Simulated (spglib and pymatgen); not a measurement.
**Ti3Pd5 in P4/mmm**

Space group P4/mmm (No. 123); a = b = 3.280 Å, c = 11.455 Å, α = β = γ = 90.00°

```json
[
 {"atom": "Ti", "site": "2h", "symmetry": "4mm", "x": "0.5000", "y": "0.5000", "z": "0.1378"},
 {"atom": "Ti", "site": "1b", "symmetry": "4/mmm", "x": "0.0000", "y": "0.0000", "z": "0.5000"},
 {"atom": "Pd", "site": "2g", "symmetry": "4mm", "x": "0.0000", "y": "0.0000", "z": "0.2423"},
 {"atom": "Pd", "site": "2h", "symmetry": "4mm", "x": "0.5000", "y": "0.5000", "z": "0.3804"},
 {"atom": "Pd", "site": "1a", "symmetry": "4/mmm", "x": "0.0000", "y": "0.0000", "z": "0.0000"}
]
```

Q: Describe the stacking of atomic layers parallel to (100) and the surface mesh of an ideal cut.

A: Surface mesh 3.280 Å × 11.455 Å, angle 90.0°, area 37.57 Å². The stacking repeats (up to a lateral shift) every 3.280 Å. Layers (atoms within 0.1 Å grouped), per mesh:

| layer | height (Å) | atoms | gap to next (Å) |
|---|---|---|---|
| 1 | 0.00 | Pd2 Ti2 | 1.64 |
| 2 | 1.64 | Pd3 Ti | 1.64 |

Structure: Materials Project mp-570199, relaxed with DFT. Analysis: spglib and pymatgen, 0.01 Å.
